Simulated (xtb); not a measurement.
C₂HO₂, doublet, from a rough starting geometry; GFN2-xTB (xtb).

xtb was given this input:
```
$ xtb mol.xyz --gfn 2 --uhf 1 --opt vtight --json

# file mol.xyz
5

C     -0.18516442     1.02750909    -0.04299742
C     -0.21782089    -0.49708073     0.00405989
O      0.83979598     1.64563812    -0.00862427
O     -1.23348755    -1.11300275    -0.01363227
H      0.82202798    -0.98475377     0.02228781
```

### Question
Predict the main parts of the log of this xtb run.

### Answer

```
   ID    Z sym.   atoms
    1    6 C      1, 2
    2    8 O      3, 4
    3    1 H      5

           -------------------------------------------------
          |                Calculation Setup                |
           -------------------------------------------------

           -------------------------------------------------
          |                 G F N 2 - x T B                 |
           -------------------------------------------------

          ...................................................
          :                      SETUP                      :
          :.................................................:
          :  # basis functions                  17          :
          :  # atomic orbitals                  17          :
          :  # shells                            9          :
          :  # electrons                        21          :
          :  max. iterations                   250          :
          :  Hamiltonian                  GFN2-xTB          :
          :  restarted?                      false          :
          :  GBSA solvation                  false          :
          :  PC potential                    false          :
          :  electronic temp.          300.0000000     K    :
          :  accuracy                    1.0000000          :
          :  -> integral cutoff          0.2500000E+02      :
          :  -> integral neglect         0.1000000E-07      :
          :  -> SCF convergence          0.1000000E-05 Eh   :
          :  -> wf. convergence          0.1000000E-03 e    :
          :  Broyden damping             0.4000000          :
          :  net charge                          0          :
          :  unpaired electrons                  1          :
          ...................................................

 iter      E             dE          RMSdq      gap      omega  full diag
   1    -12.8777703 -0.128778E+02  0.715E+00    0.18       0.0  T
   2    -12.8792421 -0.147178E-02  0.368E+00    0.08       1.0  T
   3    -12.8692529  0.998921E-02  0.266E+00    0.36       1.0  T
   4    -12.8829623 -0.137094E-01  0.986E-01    0.18       1.0  T
   5    -12.8842157 -0.125335E-02  0.285E-01    0.12       1.0  T
   6    -12.8844381 -0.222423E-03  0.820E-02    0.11       1.0  T
   7    -12.8844008  0.373246E-04  0.149E-01    0.12       1.0  T
   8    -12.8844357 -0.349123E-04  0.663E-02    0.11       1.0  T
   9    -12.8844460 -0.103325E-04  0.726E-03    0.11       6.2  T
  10    -12.8844461 -0.789351E-07  0.638E-03    0.11       7.0  T
  11    -12.8844461 -0.650290E-07  0.212E-03    0.11      21.1  T
  12    -12.8844461 -0.504940E-08  0.132E-03    0.11      33.8  T
  13    -12.8844462 -0.363491E-08  0.534E-05    0.11     838.1  T
  14    -12.8844462 -0.315659E-11  0.473E-05    0.11     945.3  T

   *** convergence criteria satisfied after 14 iterations ***

         :::::::::::::::::::::::::::::::::::::::::::::::::::::
         ::                     SUMMARY                     ::
         :::::::::::::::::::::::::::::::::::::::::::::::::::::
         :: total energy             -12.776561079079 Eh    ::
         :: gradient norm              0.059573116780 Eh/a0 ::
         :: HOMO-LUMO gap              0.113383276714 eV    ::
         ::.................................................::
         :: SCC energy               -12.884446127941 Eh    ::
         :: -> isotropic ES            0.024399466159 Eh    ::
         :: -> anisotropic ES          0.001491690789 Eh    ::
         :: -> anisotropic XC          0.001780256823 Eh    ::
         :: -> dispersion             -0.001749028087 Eh    ::
         :: repulsion energy           0.107885048863 Eh    ::
         :: add. restraining           0.000000000000 Eh    ::
         :: total charge              -0.000000000000 e     ::
         :::::::::::::::::::::::::::::::::::::::::::::::::::::

      -----------------------------------------------------------
     |                   =====================                   |
     |                        A N C O P T                        |
     |                   =====================                   |
     |               Approximate Normal Coordinate               |
     |                Rational Function Optimizer                |
      -----------------------------------------------------------
      -----------------------------------------------------------
     |                   =====================                   |
     |                        A N C O P T                        |
     |                   =====================                   |
     |               Approximate Normal Coordinate               |
     |                Rational Function Optimizer                |
      -----------------------------------------------------------

          ...................................................
          :                      SETUP                      :
          :.................................................:
          :   optimization level         verytight          :
          :   max. optcycles                   200          :
          :   ANC micro-cycles                  20          :
          :   degrees of freedom                 9          :
          :.................................................:
          :   RF solver                   davidson          :
          :   write xtbopt.log                true          :
          :   linear?                        false          :
          :   energy convergence         0.1000000E-06 Eh   :
          :   grad. convergence          0.2000000E-03 Eh/α :
          :   maxmium RF displ.          1.0000000          :
          :   Hlow (freq-cutoff)         0.1000000E-01      :
          :   Hmax (freq-cutoff)         5.0000000          :
          :   S6 in model hess.         20.0000000          :
          ...................................................

generating ANC from exact Hessian ...
[...]
 * total energy  :   -12.7917679 Eh     change       -0.7604700E-02 Eh
 * total energy  :   -12.8015144 Eh     change       -0.9746511E-02 Eh
 * total energy  :   -12.8129691 Eh     change       -0.1145475E-01 Eh
 * total energy  :   -12.8138340 Eh     change       -0.8648448E-03 Eh
 * total energy  :   -12.8149306 Eh     change       -0.1096645E-02 Eh
 * total energy  :   -12.8152811 Eh     change       -0.3504944E-03 Eh
 * total energy  :   -12.8156803 Eh     change       -0.3992469E-03 Eh
 * total energy  :   -12.8159369 Eh     change       -0.2565928E-03 Eh
 * total energy  :   -12.8160551 Eh     change       -0.1181701E-03 Eh
 * total energy  :   -12.8160714 Eh     change       -0.1632606E-04 Eh
 * total energy  :   -12.8160734 Eh     change       -0.1927270E-05 Eh
 * total energy  :   -12.8160738 Eh     change       -0.4094808E-06 Eh
 * total energy  :   -12.8160738 Eh     change       -0.3622213E-07 Eh
   *** GEOMETRY OPTIMIZATION CONVERGED AFTER 15 ITERATIONS ***
[...]
          :  PC potential                    false          :
          :  electronic temp.          300.0000000     K    :
          :  accuracy                    1.0000000          :
          :  -> integral cutoff          0.2500000E+02      :
          :  -> integral neglect         0.1000000E-07      :
          :  -> SCF convergence          0.1000000E-05 Eh   :
          :  -> wf. convergence          0.1000000E-03 e    :
          :  Broyden damping             0.4000000          :
          :  net charge                          0          :
          :  unpaired electrons                  1          :
          ...................................................

 iter      E             dE          RMSdq      gap      omega  full diag
   1    -12.9550713 -0.129551E+02  0.212E-05    1.62       0.0  T
   2    -12.9550713 -0.712319E-12  0.115E-05    1.62    3894.8  T
   3    -12.9550713 -0.211386E-12  0.710E-06    1.62    6299.1  T

   *** convergence criteria satisfied after 3 iterations ***

         :::::::::::::::::::::::::::::::::::::::::::::::::::::
         ::                     SUMMARY                     ::
         :::::::::::::::::::::::::::::::::::::::::::::::::::::
         :: total energy             -12.816073809934 Eh    ::
         :: gradient norm              0.000118447435 Eh/a0 ::
         :: HOMO-LUMO gap              1.616766595992 eV    ::
         ::.................................................::
         :: SCC energy               -12.955071309026 Eh    ::
         :: -> isotropic ES            0.035133109702 Eh    ::
         :: -> anisotropic ES          0.003598249533 Eh    ::
         :: -> anisotropic XC          0.001148257494 Eh    ::
         :: -> dispersion             -0.001728328618 Eh    ::
         :: repulsion energy           0.138997499092 Eh    ::
         :: add. restraining           0.000000000000 Eh    ::
         :: total charge              -0.000000000000 e     ::
         :::::::::::::::::::::::::::::::::::::::::::::::::::::

           -------------------------------------------------
          |                Property Printout                |
           -------------------------------------------------

    * Orbital Energies and Occupations

         #    Occupation            Energy/Eh            Energy/eV
      -------------------------------------------------------------
         1        2.0000           -0.8059825             -21.9319
         2        2.0000           -0.7318040             -19.9134
         3        2.0000           -0.6981156             -18.9967
         4        2.0000           -0.6439448             -17.5226
         5        2.0000           -0.6322141             -17.2034
         6        2.0000           -0.6233820             -16.9631
         7        2.0000           -0.5865850             -15.9618
         8        2.0000           -0.5468209             -14.8798
         9        2.0000           -0.5402417             -14.7007
        10        2.0000           -0.4331031             -11.7853
        11        1.0000           -0.3736249             -10.1669 (HOMO)
        12                         -0.3142098              -8.5501 (LUMO)
        13                         -0.2039863              -5.5507
        14                          0.0949390               2.5834
        15                          0.1585033               4.3131
        16                          0.5552881              15.1102
        17                          0.9784835              26.6259
      -------------------------------------------------------------
                  HL-Gap            0.0594151 Eh            1.6168 eV
             Fermi-level           -0.3736406 Eh          -10.1673 eV

     #   Z          covCN         q      C6AA      α(0)
     1   6 C        1.837     0.227    25.852     8.214
     2   6 C        2.756     0.156    24.608     8.123
     3   8 O        0.856    -0.135    17.036     5.534
     4   8 O        0.856    -0.339    20.499     6.070
     5   1 H        0.920     0.091     1.871     2.139

 Mol. C6AA /au·bohr⁶  :        399.459235
 Mol. C8AA /au·bohr⁸  :       9462.164241
 Mol. α(0) /au        :         30.080482

Wiberg/Mayer (AO) data.
largest (>0.10) Wiberg bond orders for each atom

 ---------------------------------------------------------------------------
     #   Z sym  total        # sym  WBO       # sym  WBO       # sym  WBO
 ---------------------------------------------------------------------------
     1   6 C    3.765 --     3 O    2.165     2 C    1.351     4 O    0.181
     2   6 C    3.953 --     4 O    1.651     1 C    1.351     5 H    0.828
                             3 O    0.123
     3   8 O    2.442 --     1 C    2.165     2 C    0.123
     4   8 O    1.967 --     2 C    1.651     1 C    0.181
     5   1 H    0.992 --     2 C    0.828
 ---------------------------------------------------------------------------

Topologies differ in total number of bonds
Writing topology from bond orders to xtbtopo.mol

molecular dipole:
                 x           y           z       tot (Debye)
 q only:        0.786       0.248       0.012
   full:        0.996       0.287       0.015       2.635
molecular quadrupole (traceless):
                xx          xy          yy          xz          yz          zz
 q only:       -0.976      -3.572      -1.046      -0.019      -0.026       2.022
  q+dip:       -1.432      -5.022      -0.955      -0.017      -0.051       2.387
   full:       -1.154      -5.676      -2.225      -0.021      -0.028       3.379

optimized geometry written to: xtbopt.xyz

           -------------------------------------------------
          | TOTAL ENERGY              -12.816073809934 Eh   |
          | GRADIENT NORM               0.000118447435 Eh/α |
          | HOMO-LUMO GAP               1.616766595992 eV   |
           -------------------------------------------------

normal termination of xtb
```
